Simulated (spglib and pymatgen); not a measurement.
## Dy₂Hf₂O₇ structure problem

Space group Fd-3m, origin choice 1 (No. 227); a = b = c = 10.418 Å, α = β = γ = 90.00°

| atom | site | symmetry | x | y | z |
|---|---|---|---|---|---|
| Dy | 16d | .-3m | 0.6250 | 0.6250 | 0.6250 |
| Hf | 16c | .-3m | 0.1250 | 0.1250 | 0.1250 |
| O | 8b | -43m | 0.5000 | 0.5000 | 0.5000 |
| O | 48f | 2.mm | 0.0000 | 0.0000 | 0.2129 |

Compute the powder pattern for Cu Kα1 radiation (λ = 1.54056 Å).

Simulated powder pattern, Cu Kα1, λ = 1.54056 Å (kinematic, ideal powder, no thermal factors, no anomalous dispersion; the 30 strongest lines at most, above 1 %, up to 2θ = 90°):

| 2θ (°) | d (Å) | I/Imax (%) | hkl |
|---|---|---|---|
| 29.68 | 3.007 | 100 | (222) |
| 34.40 | 2.605 | 37 | (400) |
| 49.45 | 1.842 | 47 | (440) |
| 58.74 | 1.571 | 45 | (622) |
| 61.63 | 1.504 | 11 | (444) |
| 72.53 | 1.302 | 7.0 | (800) |
| 80.27 | 1.195 | 19 | (662) |
| 82.80 | 1.165 | 15 | (840) |

Coordinates from mp-3611 of the Materials Project (computed, not measured). By spglib and pymatgen, symprec 0.01 Å.
